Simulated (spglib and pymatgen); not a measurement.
```yaml
crystal:
  lattice:
    - [5.19126, 0.00000, 0.00000]
    - [-2.59563, 4.49576, 0.00000]
    - [0.00000, 0.00000, 10.43795]
  atoms:
    - { symbol: Ta, position: [0.67620, 0.00000, 0.75000] }
    - { symbol: Ta, position: [0.32380, 0.00000, 0.25000] }
    - { symbol: Ta, position: [0.67620, 0.67620, 0.25000] }
    - { symbol: Ta, position: [0.32380, 0.32380, 0.75000] }
    - { symbol: Ta, position: [0.00000, 0.67620, 0.75000] }
    - { symbol: Ta, position: [0.00000, 0.32380, 0.25000] }
    - { symbol: Ta, position: [0.33333, 0.66667, 0.50000] }
    - { symbol: Ta, position: [0.66667, 0.33333, 0.50000] }
    - { symbol: Ta, position: [0.66667, 0.33333, 0.00000] }
    - { symbol: Ta, position: [0.33333, 0.66667, 0.00000] }
    - { symbol: N, position: [0.34130, 0.34130, 0.37860] }
    - { symbol: N, position: [0.65870, 0.65870, 0.62140] }
    - { symbol: N, position: [0.00000, 0.34130, 0.87860] }
    - { symbol: N, position: [0.00000, 0.65870, 0.12140] }
    - { symbol: N, position: [0.65870, 0.00000, 0.37860] }
    - { symbol: N, position: [0.34130, 0.00000, 0.62140] }
    - { symbol: N, position: [0.65870, 0.65870, 0.87860] }
    - { symbol: N, position: [0.34130, 0.34130, 0.12140] }
    - { symbol: N, position: [0.00000, 0.65870, 0.37860] }
    - { symbol: N, position: [0.00000, 0.34130, 0.62140] }
    - { symbol: N, position: [0.34130, 0.00000, 0.87860] }
    - { symbol: N, position: [0.65870, 0.00000, 0.12140] }
```

Task: Give the reciprocal lattice vectors (with 2π) and the volume of the Brillouin zone.

Result: rows in 1/Å:
```
1.2103  0.6988  0.0000
0.0000  1.3976  0.0000
0.0000  0.0000  0.6020
```

Zone volume 1.018 Å⁻³.

Task: Reduce the Γ-centred 12×12×6 Monkhorst–Pack mesh by symmetry and time reversal: how many points are left?

Result: 76 of 864.

Task: Give a standard band path and its points in this reciprocal basis.

Result: This is not unique; one that fits is the path of Hinuma et al. (seekpath, lattice type hP2): Γ–M, M–K, K–Γ, Γ–A, A–L, L–H, H–A, L–M, H–K.

```
point      k1      k2      k3
-----  ------  ------  ------
Γ      0.0000  0.0000  0.0000
M      0.5000  0.0000  0.0000
K      0.3333  0.3333  0.0000
A      0.0000  0.0000  0.5000
L      0.5000  0.0000  0.5000
H      0.3333  0.3333  0.5000
```

Coordinates from mp-1642 of the Materials Project (computed, not measured). Analysis: spglib and pymatgen, 0.01 Å.
